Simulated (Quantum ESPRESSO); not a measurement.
Field gradients of CsInF$_{3}$ from a PBE PAW density (pw.x of a modified build of Quantum ESPRESSO, JTH datasets) with the all-electron reconstruction of Petrilli and co-workers, 22.5 Ha, k-mesh 4×4×4 through Γ:

```yaml
crystal:
  lattice:
    - [0.00000, 4.69285, 4.69285]
    - [4.69285, 0.00000, 4.69285]
    - [4.69285, 4.69285, 0.00000]
  atoms:
    - { symbol: Cs, position: [0.25000, 0.25000, 0.25000] }
    - { symbol: Cs, position: [0.75000, 0.75000, 0.75000] }
    - { symbol: In, position: [0.50000, 0.50000, 0.50000] }
    - { symbol: In, position: [0.00000, 0.00000, 0.00000] }
    - { symbol: F, position: [0.22296, 0.22296, 0.77704] }
    - { symbol: F, position: [0.77704, 0.77704, 0.22296] }
    - { symbol: F, position: [0.77704, 0.22296, 0.22296] }
    - { symbol: F, position: [0.22296, 0.77704, 0.77704] }
    - { symbol: F, position: [0.22296, 0.77704, 0.22296] }
    - { symbol: F, position: [0.77704, 0.22296, 0.77704] }
```
The cell comes from the Materials Project (a computed structure). It is CsInF3 in Fm-3m; whether this form has been observed was not checked. Stability against distortions was not tested. Forces on the atoms reach 0.17 eV/Å at this level.

Vzz is the sum of three terms, each taken along its main axis: the smooth valence density, the ions (nucleus and frozen core) with the augmentation charges of all other spheres, and the all-electron minus smooth density in the atom's own sphere. The split hangs on the datasets.  Cores are frozen. Against all-electron runs on small test molecules, this scheme's |Vzz| missed by −6 to +4 % (−29 % in KF) on F.

```json
[
 {"site": "F (atoms 5, 6, 7, 8, 9, 10)", "smooth valence density": "-0.186", "ions and other spheres": "0.342", "own sphere": "…", "Vzz (a.u.)": "…"}
]
```

**Question.** Some entries are withheld; supply them.

**Answer.** 
- F (atoms 5, 6, 7, 8, 9, 10), own sphere: 0.703
- F (atoms 5, 6, 7, 8, 9, 10), Vzz (a.u.): 0.860
